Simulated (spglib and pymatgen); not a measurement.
A powder of TbAgSn₂ is tetragonal.

Simulated powder pattern, Mo Kα, λ = 0.71073 Å (kinematic, ideal powder, no thermal factors, no anomalous dispersion; the 18 strongest lines at most, above 1 %, up to 2θ = 45°):

```json
[
 {"2θ (°)": "8.81", "I/Imax (%)": "1.4"},
 {"2θ (°)": "12.81", "I/Imax (%)": "1.3"},
 {"2θ (°)": "15.57", "I/Imax (%)": "100"},
 {"2θ (°)": "17.67", "I/Imax (%)": "36"},
 {"2θ (°)": "18.64", "I/Imax (%)": "16"},
 {"2θ (°)": "25.09", "I/Imax (%)": "13"},
 {"2θ (°)": "25.79", "I/Imax (%)": "25"},
 {"2θ (°)": "29.66", "I/Imax (%)": "32"},
 {"2θ (°)": "30.87", "I/Imax (%)": "14"},
 {"2θ (°)": "31.44", "I/Imax (%)": "13"},
 {"2θ (°)": "35.77", "I/Imax (%)": "4.3"},
 {"2θ (°)": "37.80", "I/Imax (%)": "1.8"},
 {"2θ (°)": "39.23", "I/Imax (%)": "6.3"},
 {"2θ (°)": "40.17", "I/Imax (%)": "5.8"},
 {"2θ (°)": "40.18", "I/Imax (%)": "12"},
 {"2θ (°)": "40.63", "I/Imax (%)": "5.6"},
 {"2θ (°)": "42.01", "I/Imax (%)": "5.0"},
 {"2θ (°)": "44.62", "I/Imax (%)": "8.1"}
]
```

What lattice and cell parameters give these lines?

Centring P, a = 4.628 Å, b = 4.628 Å, c = 4.388 Å, α = 90.00°, β = 90.00°, γ = 90.00°. Lines: 8.81° (100), 12.81° (101), 15.57° (111), 17.67° (200), 18.64° (002), 25.09° (220), 25.79° (202), 29.66° (311), 30.87° (113), 31.44° (222), 35.77° (400), 37.80° (004), 39.23° (331), 40.17° (420), 40.18° (313), 40.63° (402), 42.01° (204), 44.62° (422). The structure behind the pattern has space group P4/mmm (No. 123); the lines alone need not fix it.

Coordinates from mp-1217615 of the Materials Project (computed, not measured). (spglib and pymatgen; tolerance 0.01 Å.)
